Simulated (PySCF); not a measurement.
Computed shifts of a molecule C4H5BO2, PBE/pcSseg-1 (PySCF), GIAO, gas phase, equivalent atoms averaged, in ppm (number of nuclei): ¹³C: 146.2 (1), 140.7 (2), 134.3 (1). ¹H: 7.33 (2), 7.07 (1), 6.67 (1), 6.64 (1). References: ¹³C against TMS (σ = 182.0 ppm); ¹¹B against BF3 (σ = 83.9 ppm); ¹⁷O against H2O (σ = 334.3 ppm); ¹H against TMS (σ = 31.49 ppm), references at their B3LYP-D3(BJ)/def2-TZVP geometries, non-relativistic. Geometry optimised at ωB97X-D3(BJ)/def2-SVP. Other conformers were not sampled.

Question: Which molecule gave these data?
(A) C#CB(O)OC=C
(B) O=C1CC=CB1O
(C) C#CB(O)CC=O
(D) C=CB1OC=CO1

Answer: D, C=CB1OC=CO1
